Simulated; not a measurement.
Band structure of NaLiMg6 (P1, 8 atoms in the cell).

```
CELL_PARAMETERS angstrom
      5.24144     0.00000     0.00000
      0.00000     3.22309     5.57606
      0.00000    -3.22309     5.57606
ATOMIC_POSITIONS crystal
  Na 0.49218 0.65810 0.68237
  Li 0.00460 0.82823 0.82552
  Mg 0.01793 0.33020 0.84235
  Mg 0.99477 0.83938 0.31397
  Mg 0.01308 0.32905 0.36545
  Mg 0.47945 0.16599 0.67208
  Mg 0.49690 0.68893 0.14172
  Mg 0.50109 0.16012 0.15653
```

Level of theory: PBEsol, PAW files made with PBE (plane waves).

Settings: basis.ecutwfc = 420 eV; kpoints.mp_grid.grid = 3 3 3; hamiltonian.xc = pbesol; hamiltonian.pseudopotentials = {kind: paw} (the program's default PAW files); scf.occupations.method = fermi_dirac; scf.occupations.width = 0.136 eV; kpoints.band_path.npoints = 8.

The starting cell comes from a database of computed structures (which also holds hypothetical and non-ambient phases and stackings), without a prior relaxation at this level. Its atoms were displaced at random from the sites of space group no. 38.

Levels in eV from the Fermi level, bands 32 to 39:
```tsv
point	32	33	34	35	36	37	38	39
Γ	-1.93	-1.83	-1.44	-1.37	-1.22	-0.61	-0.33	2.66
X	-3.96	-0.24	-0.13	-0.08	0.08	0.16	0.56	0.75
S	-2.71	-2.45	-0.36	0.06	0.20	0.65	1.41	1.48
R	-3.64	-3.34	-1.50	-1.39	-1.15	-1.07	2.53	2.60
A	-3.62	-3.43	-2.69	-2.47	0.68	0.70	0.98	1.30
Z	-1.08	-0.98	-0.79	-0.57	-0.44	-0.36	-0.15	-0.07
Y	-2.86	-2.34	-0.36	0.07	0.31	0.65	1.36	1.49
X1	-3.96	-0.24	-0.13	-0.08	0.08	0.16	0.56	0.75
A1	-3.62	-3.43	-2.69	-2.47	0.68	0.70	0.98	1.30
T	-3.59	-3.37	-1.68	-1.39	-1.16	-0.91	2.59	2.67
```

Bands cross the Fermi level along this path, so the cell is metallic at this level.

Keys are those of the program.
